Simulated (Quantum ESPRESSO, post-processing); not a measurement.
# RbGeF3 (cubic perovskite type): gap and tunnelling decay against the lattice constant, part 4 of 4

Aim: the equilibrium lattice constant of RbGeF3 (cubic perovskite type), and how gap and tunnelling decay along [001] change around it.

Quantum ESPRESSO 7.5; plane-wave DFT, PBE, GBRV ultrasoft pseudopotentials.

So far. Step 6 (Ground state, a = 4.469 Å): The run needed 9 iterations to bring the estimated error under 1e-09 Ry.

The structure was built from a prototype and need not be the compound's stable phase.

## (10) Ground state, a = 4.738 Å

a4.scf.in reads:

```
&control
  prefix = 'a4.scf'
  outdir = './out'
  pseudo_dir = './pseudo'
  calculation = 'scf'
  tprnfor = .true.
/
&system
  ibrav = 0
  nat = 5
  ntyp = 3
  ecutwfc = 40
  ecutrho = 200
  occupations = 'fixed'
  nbnd = 26
/
&electrons
  conv_thr = 1e-09
  mixing_beta = 0.6
  electron_maxstep = 120
/
ATOMIC_SPECIES
  Rb  85.4678  rb_pbe_v1.uspp.F.UPF
  F   18.9984  f_pbe_v1.4.uspp.F.UPF
  Ge  72.6300  ge_pbe_v1.4.uspp.F.UPF
CELL_PARAMETERS angstrom
  4.73800000000000 0.00000000000000 0.00000000000000
  0.00000000000000 4.73800000000000 0.00000000000000
  0.00000000000000 0.00000000000000 4.73800000000000
ATOMIC_POSITIONS crystal
  Rb  0.000000000000 0.000000000000 0.000000000000
  F   0.500000000000 0.500000000000 0.000000000000
  Ge  0.500000000000 0.500000000000 0.500000000000
  F   0.500000000000 0.000000000000 0.500000000000
  F   0.000000000000 0.500000000000 0.500000000000
K_POINTS automatic
  6 6 6 0 0 0
```

Launch:

```
OMP_NUM_THREADS=1 mpirun -n 2 pw.x -nk 2 -in a4.scf.in > a4.scf.out
```

The program printed:

```text
[banner, memory and clock lines left out]
Program PWSCF v.7.5 starts
[...]
Message from routine setup:
[...]
number of electrons       =        44.00
     number of Kohn-Sham states=           26
     kinetic-energy cutoff     =      40.0000  Ry
     charge density cutoff     =     200.0000  Ry
[...]
number of k points=    20
[...]
Dense  grid:    34457 G-vectors     FFT dimensions: (  45,  45,  45)
[...]
negative rho (up, down):  7.344E-02 0.000E+00
     Starting wfcs are   31 randomized atomic wfcs
[...]
negative rho (up, down):  7.262E-02 0.000E+00
[...]
estimated scf accuracy    <       0.59749022 Ry
[...]
negative rho (up, down):  7.285E-02 0.000E+00
[...]
estimated scf accuracy    <       0.56506086 Ry
[...]
negative rho (up, down):  7.313E-02 0.000E+00
[...]
estimated scf accuracy    <       0.00859381 Ry
[...]
negative rho (up, down):  7.321E-02 0.000E+00
[...]
estimated scf accuracy    <       0.00033351 Ry
[...]
negative rho (up, down):  7.320E-02 0.000E+00
[...]
estimated scf accuracy    <       0.00002398 Ry
[...]
negative rho (up, down):  7.318E-02 0.000E+00
[...]
estimated scf accuracy    <       0.00000111 Ry
[...]
negative rho (up, down):  7.318E-02 0.000E+00
[...]
estimated scf accuracy    <       0.00000002 Ry
[...]
negative rho (up, down):  7.318E-02 0.000E+00
[...]
estimated scf accuracy    <       0.00000001 Ry
[...]
negative rho (up, down):  7.317E-02 0.000E+00
[...]
estimated scf accuracy    <          1.2E-09 Ry
[...]
negative rho (up, down):  7.317E-02 0.000E+00
[...]
highest occupied, lowest unoccupied level (ev):     3.0648    5.6416
!    total energy              =    -413.01953780 Ry
     estimated scf accuracy    <          6.4E-10 Ry
[...]
one-electron contribution =    -265.95798744 Ry
     hartree contribution      =     159.12112025 Ry
     xc contribution           =     -99.22896211 Ry
     ewald contribution        =    -206.95370850 Ry
     convergence has been achieved in  10 iterations
     negative rho (up, down):  7.317E-02 0.000E+00
[...]
Total force =     0.000000     Total SCF correction =     0.000000
[...]
```

The job ended after 14 s (2 MPI ranks of Intel Xeon Platinum 8488C (Sapphire Rapids), shared host; peak memory 0.29 GiB; 27 s of CPU time).

Numbers from this step:

```
free energy                          : -5619.4171 eV
valence top, on the run's zero       : 3.065 eV
conduction bottom, on the run's zero : 5.642 eV
gap by band count                    : 2.577 eV
```

## (11) Complex bands with pwcond.x, a = 4.738 Å

a4.cbs.in reads:

```
&inputcond
  outdir = './out'
  prefixl = 'a4.scf'
  band_file = 'a4.cbs'
  ikind = 0
  ewind = 4.0
  epsproj = 1e-05
  nz1 = 7
  energy0 = 9.45
  denergy = -0.35
/
3
  0.00000000 0.00000000 1.00000000
  0.50000000 0.00000000 1.00000000
  0.50000000 0.50000000 1.00000000
31
```

Launch:

```
OMP_NUM_THREADS=1 mpirun -n 2 pwcond.x -in a4.cbs.in > a4.cbs.out
```

The program printed:

```text
[banner, memory and clock lines left out]
Program PWCOND v.7.5 starts
[citation notice left out]

[...]
./out/a4.scf.save/

[...]
negative rho (up, down):  7.317E-02 0.000E+00
     Reading collected, re-writing distributed wavefunctions

===== INPUT FILE containing the left lead =====

     GEOMETRY:

     lattice parameter (alat)  =       8.9535  a.u.
     the volume                =     717.7642 (a.u.)^3
     the cross section         =      80.1656 (a.u.)^2
     l of the unit cell        =       1.0000 (alat)
[...]
-0.3631679  -0.0000000   9.1000000
[... further energies and points left out ...]
---  E-Ef =   -0.7000000  k =    0.5000000   0.5000000
---  ie =         30  ik =          3
 Nchannels of the left tip =            1
 Right moving states:
   k1(2pi/a)   k2(2pi/a)   E-Ef (eV)
   0.2009499  -0.0000000  -0.7000000
 Left moving states:
   k1(2pi/a)   k2(2pi/a)   E-Ef (eV)
  -0.2009499  -0.0000000  -0.7000000

---  E-Ef =   -1.0500000  k =    0.5000000   0.5000000
---  ie =         31  ik =          3
 Nchannels of the left tip =            0
 Right moving states:
   k1(2pi/a)   k2(2pi/a)   E-Ef (eV)
 Left moving states:
   k1(2pi/a)   k2(2pi/a)   E-Ef (eV)

[...]
```

Run time: 2.9 min. Hardware: 2 MPI ranks; peak memory 0.2 GiB; 5.8 min of CPU time.

Numbers from this step:

* peak of the smallest κ at (1/2, 0): 0.262 Å⁻¹

K across = (0, 0) in the cell's reciprocal vectors; values within 0.0025 1/Å of each other count once, columns are sorted by size at each energy, a dash where no further value was kept. The Im kz of the slowest decaying states by energy, zero at the highest filled level of the SCF mesh:

| energy (eV) | decay 1 (Å⁻¹) | decay 2 (Å⁻¹) | decay 3 (Å⁻¹) |
| --- | --- | --- | --- |
| -1.05 | 0.238 | 0.681 | 0.843 |
| -0.70 | 0.265 | 0.684 | 0.855 |
| -0.35 | 0.283 | 0.681 | 0.862 |
| 0.00 | 0.294 | 0.674 | 0.864 |
| 0.35 | 0.299 | 0.664 | 0.862 |
| 0.70 | 0.299 | 0.65 | 0.857 |
| 1.05 | 0.292 | 0.633 | 0.849 |
| 1.40 | 0.281 | 0.613 | 0.838 |
| 1.75 | 0.262 | 0.591 | 0.825 |
| 2.10 | 0.234 | 0.565 | 0.809 |
| 2.45 | 0.193 | 0.536 | 0.791 |
| 2.80 | 0.125 | 0.503 | 0.77 |
| 3.15 | 0.465 | 0.746 | 0.802 |
| 3.50 | 0.421 | 0.719 | 0.775 |
| 3.85 | 0.368 | 0.689 | 0.746 |
| 4.55 | 0.176 | 0.6 | 0.614 |
| 4.90 | 0.144 | 0.451 | 0.567 |
| 5.25 | 0.122 | 0.129 | 0.511 |
| 5.60 | 0.441 | 0.569 | 0.936 |
| 5.95 | 0.129 | 0.313 | 0.345 |
| 6.30 | 0.086 | 0.173 | 0.377 |
| 6.65 | 0.397 | 0.49 | 0.748 |
| 7.00 | 0.085 | 0.39 | 0.487 |
| 7.35 | 0.151 | 0.235 | 0.361 |
| 7.70 | 0.19 | 0.307 | 0.323 |
| 8.05 | 0.149 | 0.209 | 0.234 |
| 8.40 | 0.171 | 0.281 | 0.403 |
| 8.75 | 0.17 | 0.314 | 0.423 |
| 9.10 | 0.156 | 0.2 | 0.335 |
| 9.45 | 0.094 | 0.129 | 0.267 |

## (12) The series side by side

Energy, gap and decay by lattice constant:

| a (Å) | energy over the lowest (eV a cell) | gap on the mesh (eV) | slowest κ at mid-gap (1/Å) | at k across | peak of κ at the zone centre (1/Å) |
| --- | --- | --- | --- | --- | --- |
| 4.201 | 0.672 | 0.94 | 0.078 | (1/2, 1/2) | - |
| 4.335 | 0.171 | 1.50 | 0.124 | (1/2, 1/2) | - |
| 4.469 | 0.000 | 1.95 | 0.156 | (1/2, 1/2) | - |
| 4.604 | 0.072 | 2.31 | 0.182 | (1/2, 1/2) | - |
| 4.738 | 0.319 | 2.58 | 0.201 | (1/2, 1/2) | - |

## (13) By hand

Through 10 Å of barrier T ∝ exp(−2κd) is exp(−20 × 0.078) = 0.21 at a = 4.201 Å and exp(−20 × 0.201) = 0.018 at 4.738 Å, interfaces aside.

## (14) What came out

| Quantity | Value |
| --- | --- |
| lattice constant of least energy | 4.491 Å |
| at a = 4.201 Å: gap, slowest decay at mid-gap | 0.94 eV, 0.078 1/Å |
| at a = 4.335 Å: gap, slowest decay at mid-gap | 1.50 eV, 0.124 1/Å |
| at a = 4.469 Å: gap, slowest decay at mid-gap | 1.95 eV, 0.156 1/Å |
| at a = 4.604 Å: gap, slowest decay at mid-gap | 2.31 eV, 0.182 1/Å |
| at a = 4.738 Å: gap, slowest decay at mid-gap | 2.58 eV, 0.201 1/Å |

What this shows: At a = 4.469 Å, the point nearest the energy minimum, the gap is 1.95 eV and the slowest state decays with κ = 0.156 1/Å at mid-gap (PBE, GBRV ultrasoft). A third-order Birch-Murnaghan fit puts the least energy at a = 4.491 Å. As the lattice grows from 4.20 to 4.74 Å the gap rises (0.94 to 2.58 eV) and the slowest decay at mid-gap rises (0.078 to 0.201 1/Å). Of the three points across the current, the slowest decay belongs to (1/2, 1/2) throughout. In a two-band model κ at mid-gap is 0.5123 √(m* E_g/4) with m* in electron masses; the values here ask for m* of 0.10 to 0.24, while κ/E_g runs from 0.078 to 0.083 1/(Å eV). κ at mid-gap is interpolated between grid points. Where the gap is indirect this mass is a fitting number, not a band mass. The cubic structure is imposed; its stability was not tested, and many such compounds tilt or take other structures. Only three points across the current were solved, and the gap is that of the SCF mesh. A semilocal gap is too small, and so are decay constants deep inside it. Spin-orbit coupling is left out; depending on the atoms that carry the levels of interest, it can split and shift them by tens to hundreds of meV.

[Logs are printed without paths, hosts, clocks, repeated set-up lines and the standing remarks that a program may print on its own settings, such as how far it seeks lower states.]

[Hosts, paths, dates, database ids (printed as entryN), source tags and the programs' standing remarks are cut or masked in the printed files.]

[Maps of the electrostatic potential energy from the unnamed code leave out the sawtooth potential of an applied field or a dipole correction, so their vacuum need not be flat; planar profiles and work functions include it.]
